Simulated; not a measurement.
# KMnF3: electronic free energy of the static lattice less the lowest against volume, fitted and tested on a withheld row

System: KMnF3, 2 K, 2 Mn and 6 F in the cell, space group Pm-3m. From the study “Predicting a coupling of KMnF3 from a short series in isotropic strain”.

Method: PBEsol with U = 4 eV on Mn d; plane-wave spin-polarised DFT, collinear, PAW, exchange couplings from one run's states; PAW set soft_1. Settings shared by all rows: cutoff 420 eV, 3×6×6 k-mesh, Fermi-Dirac occupations, smearing width 0.05 eV, search for lower states off, 3×6×6 mesh for the sums, bands up to c90, PAW set soft 1, starting moments 0 0 4.2 -4.2 0 0 0 0 0 0 μB.

Each row is one run; the cell is scaled evenly and the fractional positions agree within 0.0002.

Results; the value marked ? is withheld (times on 4 threads of Arm Neoverse V1, shared host):

```tsv
volume (Å³/atom)	electronic free energy of the static lattice less the lowest (meV/atom)	time
13.01	58.40	72 s
13.84	15.15	73 s
14.268	4.46	77 s
14.705	0.00	84 s
15.15	1.20	79 s
15.605	7.42	92 s
16.541	?	91 s
```

Q: What electronic free energy of the static lattice less the lowest should the row at volume = 16.541 Å³/atom hold? Fit a suitable law to the other rows.

**Law.** Energy against volume follows the Birch–Murnaghan form, which is a polynomial in the Eulerian strain: third order, a cubic in t = (V/14.705)^(−2/3) − 1. In symbols, E = c0 + c1 t + c2 t² + c3 t³, with electronic free energy of the static lattice less the lowest in meV/atom.

**Fit.** Least squares on 6 rows gives c0 = 0.011013, c1 = 75.7642, c2 = 6963.06 and c3 = 2517.07.

```tsv
volume (Å³/atom)	t	computed	fit	computed − fit
13.01	0.085072	58.40	58.399	0.001
13.84	0.041244	15.15	15.157	-0.007
14.268	0.020316	4.46	4.445	0.015
14.705	0	0.00	0.011	-0.011
15.15	-0.019679	1.20	1.197	0.003
15.605	-0.038829	7.42	7.420	0.000
```

The slope vanishes at t = -0.005457, so the minimum lies at V = 14.705 × (1 + t)^(−3/2) = 14.83 Å³/atom. There B = V d²E/dV² = (4/9)(1 + t)² (d²E/dt²) / V = 65.8 GPa.

**Prediction.** At volume = 16.541 Å³/atom, t = -0.075439, so the law predicts 32.842 meV/atom. The computed value is 33.10 meV/atom, 0.258 above the prediction. The row lies beyond the fitted rows, so this is an extrapolation. The miss is 32 times the rms residual of the fit, 0.008.

[Logs and program files are shortened in this print: banners, set-up blocks, solver, clock and traceback lines can be left out without a mark of their own.]

[Logs are printed without paths, hosts, clocks, repeated set-up lines and the standing remarks that a program may print on its own settings, such as how far it seeks lower states.]

[Hosts, paths, dates, database ids (printed as entryN), source tags and the programs' standing remarks are cut or masked in the printed files.]

[Where a cell is said to come from a database of computed structures, the database is the Materials Project.]
